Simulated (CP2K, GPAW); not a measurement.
A GPAW input for a self-consistent single point of LuPd (P1, 2 atoms in the cell) (DFT LDA (Perdew-Wang 92), plane waves, GPAW PAW datasets LDA (gpaw-data 1.0.1)):

```python
from ase import Atoms
from ase.units import GPa
from gpaw import GPAW, PW

atoms = Atoms(['Lu', 'Pd'],
              cell=[[3.341437, 0.000000, 0.000000],
                    [0.000000, 3.341437, 0.000000],
                    [0.000000, 0.000000, 3.341437]],
              scaled_positions=[[0.003342, 0.005942, 0.000505],
                                [0.496658, 0.494058, 0.499495]],
              pbc=True)

calc = GPAW(mode=PW(850),
            xc='LDA',
            kpts=(7, 7, 7),
            occupations={'name': 'methfessel-paxton', 'width': 0.136, 'order': 0},
            nbands=-10,
            convergence={'forces': 0.001},
            symmetry={'symmorphic': False, 'tolerance': 0.0005},
            maxiter=100)

atoms.calc = calc

energy = atoms.get_potential_energy()
print('Energy (eV):', round(energy, 6))
forces = atoms.get_forces()
print('Forces (eV/Ang):')
print(forces.round(5))
stress = atoms.get_stress()
print('Stress (GPa, Voigt):', (stress / GPa).round(4))
```

Problem. Translate this input to CP2K.

Solution. One input that does it (others would too):

```
&GLOBAL
  PROJECT run
  RUN_TYPE ENERGY_FORCE
  PRINT_LEVEL LOW
&END GLOBAL
&FORCE_EVAL
  METHOD Quickstep
  STRESS_TENSOR ANALYTICAL
  &DFT
    BASIS_SET_FILE_NAME BASIS_MOLOPT
    BASIS_SET_FILE_NAME BASIS_MOLOPT_UCL
    POTENTIAL_FILE_NAME GTH_POTENTIALS
    &QS
      METHOD GPW
      EPS_DEFAULT 1E-10
    &END QS
    &MGRID
      CUTOFF 500
      REL_CUTOFF 50
      NGRIDS 5
    &END MGRID
    &SCF
      SCF_GUESS ATOMIC
      EPS_SCF 1E-6
      MAX_SCF 100
      ADDED_MOS 8
      &DIAGONALIZATION
        ALGORITHM STANDARD
      &END DIAGONALIZATION
      &MIXING
        METHOD BROYDEN_MIXING
        ALPHA 0.2
        NBUFFER 12
      &END MIXING
      &SMEAR ON
        METHOD GAUSSIAN
        SIGMA [eV] 0.136
      &END SMEAR
    &END SCF
    &KPOINTS
      SCHEME MONKHORST-PACK 7 7 7
    &END KPOINTS
    &XC
      &XC_FUNCTIONAL PADE
      &END XC_FUNCTIONAL
    &END XC
    &PRINT
      &MO
        EIGENVALUES T
        OCCUPATION_NUMBERS T
        NDIGITS 8
        FILENAME mo
        &EACH
          QS_SCF 0
        &END EACH
        ADD_LAST NUMERIC
      &END MO
      &MULLIKEN OFF
      &END MULLIKEN
    &END PRINT
  &END DFT
  &SUBSYS
    &CELL
      ABC 3.34143700 3.34143700 3.34143700
      ALPHA_BETA_GAMMA 90.00000000 90.00000000 90.00000000
      PERIODIC XYZ
    &END CELL
    &COORD
      SCALED
      Lu       0.00334200     0.00594200     0.00050500
      Pd       0.49665800     0.49405800     0.49949500
    &END COORD
    &KIND Lu
      BASIS_SET DZVP-MOLOPT-SR-GTH
      POTENTIAL GTH-PADE-q25
    &END KIND
    &KIND Pd
      BASIS_SET DZVP-MOLOPT-SR-GTH
      POTENTIAL GTH-PADE-q18
    &END KIND
  &END SUBSYS
  &PRINT
    &FORCES ON
    &END FORCES
    &STRESS_TENSOR ON
    &END STRESS_TENSOR
  &END PRINT
&END FORCE_EVAL
```

Basis, cutoffs, solver keys and any potentials are the target program's own. This input uses DFT LDA (Pade form), GPW, DZVP-MOLOPT-SR-GTH basis, GTH-PADE potentials (GTH_POTENTIALS). LDA parametrisations can differ slightly between programs.

The starting cell comes from a database of computed structures (which also holds hypothetical and non-ambient phases and stackings), without a prior relaxation at this level. Its atoms were displaced at random from the sites of space group no. 221. For this run, on top of that: lattice scaled by 0.98.
